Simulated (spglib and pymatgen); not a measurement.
Simulated powder pattern, Fe Kα, λ = 1.93735 Å (kinematic, ideal powder, no thermal factors, no anomalous dispersion; the 14 strongest lines at most, above 1 %, up to 2θ = 90°):

| 2θ (°) | I/Imax (%) |
|---|---|
| 31.96 | 15 |
| 32.44 | 20 |
| 35.22 | 24 |
| 44.94 | 54 |
| 46.09 | 100 |
| 46.45 | 47 |
| 48.64 | 56 |
| 51.63 | 17 |
| 56.44 | 15 |
| 57.57 | 24 |
| 67.66 | 21 |
| 81.85 | 13 |
| 84.95 | 20 |
| 87.49 | 16 |

Q: Which structure gives this pattern?
(A) HfSiMo, Pnma (No. 62), a = 6.9349 Å, b = 3.4800 Å, c = 8.1678 Å, α = β = γ = 90.00°
(B) HfCuSi2, P4/nmm, origin choice 1 (No. 129), a = b = 3.6614 Å, c = 8.9635 Å, α = β = γ = 90.00°
(C) VSi3Mo4, I4/mcm (No. 140), a = b = 9.6107 Å, c = 4.8183 Å, α = β = γ = 90.00°
(D) HfVSi, P4/nmm, origin choice 1 (No. 129), a = b = 3.6475 Å, c = 7.1390 Å, α = β = γ = 90.00°

A: A, HfSiMo, Pnma (No. 62), a = 6.9349 Å, b = 3.4800 Å, c = 8.1678 Å, α = β = γ = 90.00°

Other candidates: VSi3Mo4, DFT-relaxed, Materials Project mp-1207805; HfVSi, DFT-relaxed, Materials Project mp-1018720; HfCuSi2, DFT-relaxed, Materials Project mp-20401.

Structure: Materials Project mp-22258, relaxed with DFT. By spglib and pymatgen, symprec 0.01 Å.
